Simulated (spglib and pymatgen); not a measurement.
**TbAl2 in Fd-3m**

Space group Fd-3m, origin choice 1 (No. 227); a = b = c = 7.8510 Å, α = β = γ = 90.00°

```tsv
atom	site	symmetry	x	y	z
Tb	8b	-43m	0.5000	0.5000	0.5000
Al	16c	.-3m	0.1250	0.1250	0.1250
```

### Question
How many optical modes are there at Γ, of which symmetry, and which show in IR and Raman spectra?

### Answer
Point group m-3m, 6 atoms in the primitive cell, 18 modes. Γ = T2g + A2u + Eu + 3T1u + T2u. Acoustic: T1u. IR active: 2T1u. Raman active: T2g. Silent: A2u + Eu + T2u. (Labels as in phonopy's character tables, standard setting.)

Structure: Materials Project mp-756, relaxed with DFT. Worked out with spglib and pymatgen to 0.01 Å.
